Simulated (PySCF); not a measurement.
Mean harmonic wavenumber (cm⁻¹) of eight silicon and germanium compounds: PBE-D3(BJ) beside B3LYP-D3(BJ), computed with PySCF for isolated molecules in the bases named; differences from unrounded values. The eight are the first of their class met in an unordered collection, after screening for sound electronic states; none was chosen by its value. Each level has its own optimised geometry.

```csv
molecule,basis,B3LYP-D3(BJ),PBE-D3(BJ),difference
"1-fluorosilolane (C4H9FSi), SMILES F[SiH]1CCCC1",def2-SVP,1384,1348,-36
"Si(H)(F)(OMe)(NH2) (CH6FNOSi), SMILES CO[SiH](N)F",def2-SVP,1302,(withheld),(withheld)
"Ge(OMe)(SiH3) (CH₆GeOSi), SMILES C[O][Ge][SiH3] (connectivity only; charge and spin as stated), neutral, multiplicity 1",def2-SVP,1195,1158,-37
"C2H6O2Si2, SMILES C1=CO[SiH2][SiH2]O1",def2-SVP,1123,1087,-36
"C3H9NSi2, SMILES C(CC#N)[SiH2][SiH3]",def2-SVP,1195,1159,-36
"C2H8OSi3, SMILES [Si@H]1([Si@@H](O)C=C1)[SiH3]",def2-SVP,1088,(withheld),(withheld)
"CH11NOSi3, SMILES O[Si@@H]([SiH3])CN[SiH3]",def2-SVP,1140,1106,-34
"CH6ClFOSi2, SMILES C[Si@@](O)(Cl)[SiH2]F",def2-SVP,1071,(withheld),(withheld)
```

Task: Fill in the missing entries. (The exact figures need the calculation; the answer reports its results.)

Result: 
- Si(H)(F)(OMe)(NH2) (CH6FNOSi), SMILES CO[SiH](N)F, PBE-D3(BJ): 1267
- Si(H)(F)(OMe)(NH2) (CH6FNOSi), SMILES CO[SiH](N)F, difference: -35
- CH6ClFOSi2, SMILES C[Si@@](O)(Cl)[SiH2]F, PBE-D3(BJ): 1041
- CH6ClFOSi2, SMILES C[Si@@](O)(Cl)[SiH2]F, difference: -30
- C2H8OSi3, SMILES [Si@H]1([Si@@H](O)C=C1)[SiH3], PBE-D3(BJ): 1054
- C2H8OSi3, SMILES [Si@H]1([Si@@H](O)C=C1)[SiH3], difference: -33

PBE-D3(BJ) lies below B3LYP-D3(BJ) in 8 and above it in 0 of the eight; the mean signed difference is -35 and the largest -37 cm⁻¹.
